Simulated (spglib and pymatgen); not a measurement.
```cif
data_Sc3Te6Tl3
_chemical_formula_sum 'Sc3 Tl3 Te6'
_space_group_name_H-M_alt 'R-3m :H'
_space_group_IT_number 166
_space_group_name_Hall '-R 3 2"'
_cell_length_a 4.27380
_cell_length_b 4.27380
_cell_length_c 24.21950
_cell_angle_alpha 90.000
_cell_angle_beta 90.000
_cell_angle_gamma 120.000
loop_
_atom_site_label
_atom_site_type_symbol
_atom_site_symmetry_multiplicity
_atom_site_Wyckoff_symbol
_atom_site_fract_x
_atom_site_fract_y
_atom_site_fract_z
_atom_site_occupancy
Sc1 Sc 3 a 0.00000 0.00000 0.00000 1
Tl1 Tl 3 b 0.00000 0.00000 0.50000 1
Te1 Te 6 c 0.00000 0.00000 0.26552 1
```

Question: Describe the stacking of atomic layers parallel to (001) and the surface mesh of an ideal cut.

Answer: Surface mesh 4.274 Å × 4.274 Å, angle 120.0°, area 15.82 Å². The stacking repeats (up to a lateral shift) every 8.073 Å. Layers (atoms within 0.1 Å grouped), per mesh:

| layer | height (Å) | atoms | gap to next (Å) |
|---|---|---|---|
| 1 | 0.00 | Te | 1.64 |
| 2 | 1.64 | Sc | 1.64 |
| 3 | 3.28 | Te | 2.39 |
| 4 | 5.68 | Tl | 2.39 |

Structure: Materials Project mp-13314, relaxed with DFT. (spglib and pymatgen; tolerance 0.01 Å.)
